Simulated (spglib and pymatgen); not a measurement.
Simulated powder pattern, Cu Kα1, λ = 1.54056 Å (kinematic, ideal powder, no thermal factors, no anomalous dispersion; the 14 strongest lines at most, above 1 %, up to 2θ = 90°):

```json
[
 {"2θ (°)": "2.20", "I/Imax (%)": "100"},
 {"2θ (°)": "4.40", "I/Imax (%)": "10"},
 {"2θ (°)": "6.61", "I/Imax (%)": "1.7"},
 {"2θ (°)": "11.02", "I/Imax (%)": "5.1"},
 {"2θ (°)": "28.94", "I/Imax (%)": "2.6"},
 {"2θ (°)": "34.12", "I/Imax (%)": "5.9"},
 {"2θ (°)": "41.37", "I/Imax (%)": "4.1"},
 {"2θ (°)": "43.07", "I/Imax (%)": "1.4"},
 {"2θ (°)": "51.29", "I/Imax (%)": "2.1"},
 {"2θ (°)": "72.54", "I/Imax (%)": "1.2"}
]
```

Question: To which candidate does the pattern belong?
A) Te4MoW, P3m1 (No. 156), a = b = 3.5622 Å, c = 24.3191 Å, α = β = 90.00°, γ = 120.00°
B) Te8Mo3W, P3m1 (No. 156), a = b = 3.5593 Å, c = 40.1072 Å, α = β = 90.00°, γ = 120.00°
C) Te6MoW2, P3m1 (No. 156), a = b = 3.5542 Å, c = 32.5838 Å, α = β = 90.00°, γ = 120.00°

Answer: B, Te8Mo3W, P3m1 (No. 156), a = b = 3.5593 Å, c = 40.1072 Å, α = β = 90.00°, γ = 120.00°

Other candidates: Te4MoW, DFT-relaxed, Materials Project mp-1023941; Te6MoW2, DFT-relaxed, Materials Project mp-1025678.

Coordinates from mp-1030155 of the Materials Project (computed, not measured). Worked out with spglib and pymatgen to 0.01 Å.
